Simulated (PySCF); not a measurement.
Gas-phase reaction: 2 MoOF4 + 3 H2O2 = 2 MoO2(OH)2 + 2 HF + 3 F2

Computed with PySCF (xtb for GFN2) and rigid-rotor harmonic-oscillator thermochemistry at 1 bar. † marks an energy on the PBE0/def2-TZVP geometry and frequencies; other levels use their own. MP2 and CCSD(T) freeze the core. All species are closed-shell singlets. Mo: scalar-relativistic def2 core potential, no spin-orbit coupling. MP2 isn't extrapolated to the basis-set limit. CCSD(T) isn't extrapolated to the basis-set limit. Warning, large T1 diagnostic: MoO2(OH)2, MoOF4 (CCSD(T)/def2-SVP†, CCSD(T)/def2-TZVPP†). Warning, point group unlike the PBE0 one: H2O2, MoO2(OH)2 (GFN2-xTB).

| level | ΔH°(298 K), kJ |
|---|---|
| CCSD(T)/def2-SVP† | ? |
| CCSD(T)/def2-TZVPP† | 730 |
| GFN2-xTB | 1257 |
| M06-2X/def2-TZVP† | ? |
| MP2/def2-TZVPP† | 693 |
| PBE/def2-SVP | 879 |
| PBE/def2-TZVP† | ? |
| PBE0/def2-SVP† | ? |
| r2SCAN/def2-TZVP† | 832 |
| LDA/def2-TZVP† | 878 |
| ωB97X-V/def2-TZVP† | 816 |

**Question.** Fill in the missing entries.

**Answer.** 
- CCSD(T)/def2-SVP†, ΔH°(298 K), kJ: 737
- M06-2X/def2-TZVP†, ΔH°(298 K), kJ: 778
- PBE/def2-TZVP†, ΔH°(298 K), kJ: 783
- PBE0/def2-SVP†, ΔH°(298 K), kJ: 867
